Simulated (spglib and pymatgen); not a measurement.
A powder of BaNaH₆Ir is cubic.

Simulated powder pattern, Co Kα, λ = 1.79026 Å (kinematic, ideal powder, no thermal factors, no anomalous dispersion; the 18 strongest lines at most, above 1 %, up to 2θ = 90°):

```tsv
2θ (°)	I/Imax (%)
22.80	95
26.38	1.5
37.66	100
44.47	51
54.31	19
59.65	22
67.97	38
72.72	17
80.40	13
84.91	18
```

What lattice and cell parameters give these lines?

With 1/d² = (h² + k² + l²)/a², the values of sin²θ stand in the ratios 3 : 4 : 8 : 11 : 16 : 19 : 24 : 27 : 32 : 35. Centring F, a = b = c = 7.845 Å, α = β = γ = 90.00°. Lines: 22.80° (111), 26.38° (200), 37.66° (220), 44.47° (311), 54.31° (400), 59.65° (331), 67.97° (422), 72.72° (511)+(333), 80.40° (440), 84.91° (531). The structure behind the pattern has space group F-43m (No. 216); the lines alone need not fix it.

Structure: Materials Project mp-1182061, relaxed with DFT. Worked out with spglib and pymatgen to 0.01 Å.
